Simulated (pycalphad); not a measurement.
An equivalent pycalphad script:

```python
from pycalphad import Database, equilibrium, calculate, variables as v
import numpy as np
db = Database('COST507.tdb')
comps = ['TI', 'AL', 'VA']
phases = ['AL11TI5', 'AL2TI', 'AL3M_D022', 'ALM_D019', 'ALTI', 'BCC_A2', 'FCC_A1', 'HCP_A3', 'LIQUID']
eq = equilibrium(db, comps, phases, {v.X('AL'): 0.568, v.T: np.arange(2600, 499, -100), v.P: 101325, v.N: 1}, output=['HM', 'SM'])
```

CALPHAD calculation (pycalphad, COST 507 light-alloy database (1999)), 1 atm. The data set is of 1999 and partly superseded. Phase fractions are per mole of atoms. Kinetics are ignored, which matters at the lower temperatures.

Results at three of the temperatures:

```
T = 2100.00 K, P = 101325 Pa, N = 1 mol of atoms
G = -156026 J/mol, H = 44126 J/mol, S = 95.31 J/(mol K)  (SER reference)
chemical potentials (J/mol): Ti -162097, Al -151408
phase             fraction      x(Ti)      x(Al)
LIQUID              1.0000     0.4320     0.5680
```

```
T = 1100.00 K, P = 101325 Pa, N = 1 mol of atoms
G = -79903 J/mol, H = -16424 J/mol, S = 57.71 J/(mol K)  (SER reference)
chemical potentials (J/mol): Ti -84099, Al -76712
phase             fraction      x(Ti)      x(Al)
ALTI                1.0000     0.4320     0.5680
```

```
T = 500.00 K, P = 101325 Pa, N = 1 mol of atoms
G = -51859 J/mol, H = -35076 J/mol, S = 33.57 J/(mol K)  (SER reference)
chemical potentials (J/mol): Ti -55081, Al -49410
phase             fraction      x(Ti)      x(Al)
ALTI                0.9871     0.4333     0.5667
AL2TI               0.0129     0.3333     0.6667
```

Changes of the phase set, refined by bisection:

```json
[
 {"T (K)": "1715.3", "phases above": "liquid", "phases below": "ALTI + liquid"},
 {"T (K)": "1702.7", "phases above": "ALTI + liquid", "phases below": "ALTI"},
 {"T (K)": "538.6", "phases above": "ALTI", "phases below": "AL2TI + ALTI"}
]
```

Database names, with the compositions (at.%) that they take in these runs: ALTI: Al 57 Ti 43; AL2TI: Al 67 Ti 33.
